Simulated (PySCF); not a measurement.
Gas-phase reaction: 4 Al(CH₃)₂F + 2 CH₃CF₃ → 4 Al(CH₃)F₂ + C₄H₈ (isobutene) + 2 C₂H₅F

Computed with PySCF and rigid-rotor harmonic-oscillator thermochemistry at 1 bar. † marks an energy on the PBE0/def2-TZVP geometry and frequencies; other levels use their own. MP2 freezes the core. All species are closed-shell singlets. Methyl groups turn as free rotors in Al(CH₃)₂F, Al(CH₃)F₂. Al(CH₃)₂F, Al(CH₃)F₂: computed as isolated molecules; such fragments, hydroxides, amides, oligomers or adducts are transient or little studied in the gas. MP2 isn't extrapolated to the basis-set limit; its ΔH°(298 K) is -554.1 kJ in def2-SVP and -609.8 kJ in def2-TZVPP. The harmonic model lacks anharmonicity and excited electronic states, which grow with temperature; levels with a mode under 35 cm⁻¹ are left out. Internal rotation in CH₃CF₃, C₄H₈ (isobutene), C₂H₅F is treated as a harmonic vibration of one conformer, which makes the entropy rough.

ΔH° and ΔS° at 298 K: MP2/def2-SVP† -554 kJ, 151 J/K; MP2/def2-TZVPP† -610 kJ, 151 J/K; PBE/def2-SVP -430 kJ, 151 J/K; LDA/def2-TZVP† -454 kJ, 151 J/K; ωB97M-V/def2-TZVP† -540 kJ, 151 J/K; ωB97X-V/def2-TZVP† -535 kJ, 151 J/K.

Q: With the heat capacities included, give log10 K (1 bar) at 600, 1400, 1600, 1800, 2500 K from MP2/def2-SVP†, MP2/def2-TZVPP†, PBE/def2-SVP, LDA/def2-TZVP†, ωB97M-V/def2-TZVP†, ωB97X-V/def2-TZVP†.

A: 
| T (K) | MP2/def2-SVP† | MP2/def2-TZVPP† | PBE/def2-SVP | LDA/def2-TZVP† | ωB97M-V/def2-TZVP† | ωB97X-V/def2-TZVP† |
|---|---|---|---|---|---|---|
| 600 | 55.9 | 60.7 | 45.1 | 47.2 | 54.7 | 54.2 |
| 1400 | 27.8 | 29.9 | 23.2 | 24.1 | 27.3 | 27.1 |
| 1600 | 25.1 | 27.0 | 21.1 | 21.9 | 24.7 | 24.5 |
| 1800 | 23.1 | 24.7 | 19.5 | 20.2 | 22.7 | 22.5 |
| 2500 | 18.4 | 19.6 | 15.8 | 16.3 | 18.1 | 18.0 |
